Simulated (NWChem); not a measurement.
Isomers of C$_{2}$H$_{8}$Si$_{2}$, each optimised at B3LYP/6-31G* with NWChem, gas phase unless a solvent is named. Flexible species stand in one conformer each, which need not be the lowest. Pople sets run with spherical d functions.

A: C1[SiH2]C[SiH2]1
B: [SiH2]1[SiH2]CC1
C: [SiH3]C(=C)[SiH3]
D: C=C[SiH2][SiH3]

Q: Rank them by orbital gap (eV), B3LYP/6-31G*, lowest first.

A: D (6.80), C (6.95), B (7.24), A (7.50)
